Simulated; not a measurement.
## SiO2 (Stishovite): a many-body input that goes wrong, and its mend

Aim: the lowest exciton of SiO2 (Stishovite). The first input has a fault.

Program: an electronic-structure code. Level of theory: Bethe-Salpeter equation with static RPA screening on PBE, plane waves, PAW. Results are calculated unless marked as measured.

**1. Set-up**

Symmetry: P4_2/mnm, No. 136, tetragonal system. Conventional cell: a = 4.177 Å, b = 4.177 Å, c = 2.665 Å, α = 90.00°, β = 90.00°, γ = 90.00°. Nearest to Si lie 6 O at 1.76 to 1.81 Å. Nearest to O lie 3 Si at 1.76 to 1.81 Å. Farther neighbours and most contacts between anions are not listed.

As a file:

```cif
data_structure
_symmetry_space_group_name_H-M 'P 1'
_symmetry_Int_Tables_number 1
_cell_length_a 4.1773
_cell_length_b 4.1773
_cell_length_c 2.6652
_cell_angle_alpha 90.000
_cell_angle_beta 90.000
_cell_angle_gamma 90.000
_cell_volume 46.51
loop_
_atom_site_label
_atom_site_type_symbol
_atom_site_fract_x
_atom_site_fract_y
_atom_site_fract_z
_atom_site_occupancy
Si1 Si 0.00000 0.00000 0.00000 1
Si2 Si 0.50000 0.50000 0.50000 1
O3 O 0.30590 0.30590 0.00000 1
O4 O 0.19410 0.80590 0.50000 1
O5 O 0.69410 0.69410 0.00000 1
O6 O 0.80590 0.19410 0.50000 1
```

The cell and positions come from the Crystallography Open Database and are kept as given unless a step says otherwise. The default PAW set here is soft_2. Its files were made with PBE.

**2. First try**

input.yaml reads:

```yaml
crystal:
  lattice:
    - [4.1773, 0.0, 0.0]
    - [0.0, 4.1773, 0.0]
    - [0.0, 0.0, 2.6652]
  atoms:
    - { symbol: Si, position: [0.0, 0.0, 0.0] }
    - { symbol: Si, position: [0.5, 0.5, 0.5] }
    - { symbol: O, position: [0.3059, 0.3059, 0.0] }
    - { symbol: O, position: [0.1941, 0.8059, 0.5] }
    - { symbol: O, position: [0.6941, 0.6941, 0.0] }
    - { symbol: O, position: [0.8059, 0.1941, 0.5] }
kpoints:
  mp_grid: { grid: [4, 4, 6] }
hamiltonian:
  xc: pbe
scf:
  occupations: { method: fixed }
gw:
  n_empty_bands: 49
  ecut_chi: 60
  qp_bands: [v2, c2]
  qp_kpoints: band_edges
  screening: { model: contour_deformation }
  bse: { transition_bands: [v3, v1] }
```

On the command line:

```sh
$ dft run input.yaml --threads 3 --pin off --max-ram 92160MiB --backend cpu --events-out ev --progress --plain --runs-dir out
```

Numbers of over 12 decimals in the logs are rounded to 6 here.

What it wrote:

```text
Error: inconsistent input (gw.bse.transition_bands): [v3, v1] must straddle the occupied bands, of which v1 is the highest — the excitonic basis needs ≥ 1 valence and ≥ 1 conduction band; widen the window across the gap
```

Wall time 0.06 s (3 threads of AMD EPYC 7R13 (Zen 3), shared host); peak memory 0.08 GiB.

**Diagnosis.**

The run ended with an error.

The program's message: “Error: inconsistent input (gw.bse.transition_bands): [v3, v1] must straddle the occupied bands, of which v1 is the highest — the excitonic basis needs ≥ 1 valence and ≥ 1 conduction band; widen the wi …”

The fault: exciton window without empty bands. An electron-hole pair needs filled and empty bands in the window.

**3. A better input**

Optical absorption needs the electron-hole interaction, solved here in a basis of vertical transitions on the mesh. The screening is rebuilt for this mesh, statically, with 75 empty bands and 150 eV, which need not match the G0W0 run that gave the shift.

input.yaml, the sections that differ from step 2:

```yaml
kpoints:
  mp_grid: { grid: [6, 6, 8] }
gw:
  n_empty_bands: 75
  ecut_chi: 150
  qp_bands: [v1, c1]
  qp_kpoints: []
  bse:
    transition_bands: [v6, c5]
    qp_source: scissors
    spin: both
    broadening: 0.15
    e_max: 15
    de: 0.1
    n_excitons: 12
    scissors: 2.974
# crystal, hamiltonian, scf: as in step 2
```

On the command line:

```sh
$ dft run input.yaml --threads 3 --pin off --max-ram 92160MiB --backend cuda --events-out ev --progress --plain --runs-dir out --devices 1 --max-vram 13GiB
```

What it wrote:

```text
GPUs: using 1 of 1 available (devices: 1).
[...]
device memory: the entry about to start is reckoned to put 1.0 GiB on a device that reports 73.5 GiB free (of which the cap on the GPU budget leaves the run 13.0 GiB)
GPU FFT provider: cuFFT
GPU libraries: cuBLAS 13.8.2, cuFFT 12.4.0, cuSOLVER 12.3.4
Crystal: 6 atoms, lattice volume = 46.507 Å³
Basis set: ecut = 420 eV, 913 PW (Γ)
Bands: 22, of which v1, the nominal top of the filled ones, is band 16 counted from 1 (15 counted from 0)
Symmetry: 16 space group operations
[...]
k-points: 50 of 288
[...]
GPU buffer pool allocated for 16200 grid points (all kernels)
GPU transforms: local potential and band sums: pruned to the plane-wave sphere, on 27×27×18
[...]
SCF iter   1: F=—  HF=-3546.960021 eV  |F-HF|=—  |Δ(HF+E_count)|=         —  Δρ=3.22e-3  dr2=1.72e-3  ethr=1.77e-3  ⟨swp⟩=4.2  Hψ=5207  notcnv=0  defer=199
[...]
no quasiparticle row is asked (gw.qp_kpoints: []): no self-energy is formed
--- BSE, the full Hamiltonian: transition bands 11..21 (1-based), QP source scissors Δ = 2.9740 eV, η = 0.1500 eV ---
  direct gap over the transition bands E_g = 8.6118 eV
  independent-particle ε₂ (isotropic): the first peak in photon energy that reaches 0.5 of the largest value on the photon grid stands at 12.8000 eV
  singlet: D = 9222 transitions (at most N_k N_v N_c = 288·6·6), matrices of 85.08 MB by symmetry, their asymmetry as assembled 1.35e-7
    solver: dense (9222 poles)
    ε₂ (isotropic): the first peak in photon energy that reaches 0.5 of the largest value on the photon grid stands at 11.8000 eV
    lowest excitons Ω (binding E_g − Ω): Ω1 = 8.0794 eV (0.5324 eV) Ω2 = 8.6374 eV (-0.0256 eV) Ω3 = 8.7933 eV (-0.1815 eV)
  triplet (exchange-off; dark — its exciton energies are the physical product): D = 9222 transitions (at most N_k N_v N_c = 288·6·6), matrices of 85.08 MB by symmetry, their asymmetry as assembled 1.35e-7
    solver: dense (9222 poles)
[...]
[key lines of the parts left out:]
SCF converged after 6 iterations
Free energy (F): -3546.960719 eV
Fermi energy:    10.614034 eV
```

Elapsed: 36 s, on 1 × NVIDIA H100 80GB HBM3 (shared by 6 runs) with 3 threads; peak memory 1.7 GiB; 58 s of CPU time.

In the SCF lines HF is the Harris–Foulkes energy and dr2 the Hartree energy of the density residual, in eV; the loop may stop once dr2 is under the threshold and the program's other checks hold. Hψ counts applications of the Hamiltonian.

Numbers from this step:

```yaml
rpa_eps_infinity_on_this_mesh_eigenvalues: 3.215, 3.215, 3.377
lowest_singlet_exciton: 8.079 eV
binding_of_the_lowest_state_below_the_direct_gap: 0.5324 eV
first_strong_exciton_over_a_fiftieth_of_the_strongest_listed: 8.793 eV
direct_gap_of_the_transition_levels: 8.612 eV
transitions_in_the_window: 9222
lowest_triplet_exciton: 8.020 eV
triplet_binding: 0.5916 eV
```

The binding is 1.0 times the screened Coulomb term of one mesh cell (0.53 eV), so it is not shown settled.

The lowest singlet stands at 8.079 eV, 0.532 eV under the least direct gap on its mesh.

**4. What came out**

| Quantity | Value |
| --- | --- |
| first try | refused after 0.06 s |
| better run | lowest singlet 8.08 eV (6×6×8 mesh, bands v6 to c5, scissors 2.974 eV, screening to 150 eV, broadening 0.15 eV) |

Without the fault the step runs. The lowest singlet lies at 8.079 eV, 0.532 eV below the direct gap of 8.612 eV; it is dark (under 2 % of the strongest listed), and the first strong state is at 8.793 eV, above the gap.

[Paths, hosts, dates, memory and timing lines, banners, echoed tables and standing remarks are left out of the program output.]

[Logs are printed without paths, hosts, clocks, repeated set-up lines and the standing remarks that a program may print on its own settings, such as how far it seeks lower states.]

[Runs of the session that timed out or met a known fault of the program may be left out.]

[Cells called generated may have been cut or substituted from an entry of the Crystallography Open Database or the Materials Project.]

[Hosts, paths, dates, database ids (printed as entryN), source tags and the programs' standing remarks are cut or masked in the printed files.]
